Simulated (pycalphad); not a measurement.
Computed with pycalphad from the COST 507 light-alloy database (1999), at 1 atm. The data set is of 1999 and partly superseded. Diffusion is slow at the low end, where real alloys seldom reach equilibrium.

## Mg-1.13Al-0.6Cu (at.%): equilibrium cooling sequence

```csv
T (°C),phases above,phases below
638.6,LIQUID,HCP_A3 + LIQUID
527.4,HCP_A3 + LIQUID,HCP_A3 + LAVES_C15 + LIQUID
527.0,HCP_A3 + LAVES_C15 + LIQUID,HCP_A3 + LAVES_C15
368.8,HCP_A3 + LAVES_C15,HCP_A3 + LAVES_C15 + LAVES_C36
356.2,HCP_A3 + LAVES_C15 + LAVES_C36,HCP_A3 + LAVES_C36
186.8,HCP_A3 + LAVES_C36,HCP_A3 + LAVES_C36 + QPHASE
```

Changes were sought between steps of 20 K, so a narrower field can be missed.

Database names, with the compositions (at.%) that they take in these runs: LAVES_C15: Cu 39-41 Mg 33 Al 25-28; LAVES_C36: Al 32-36 Cu 31-35 Mg 33; QPHASE: Al 44 Mg 38 Cu 19. HCP_A3 is hcp.
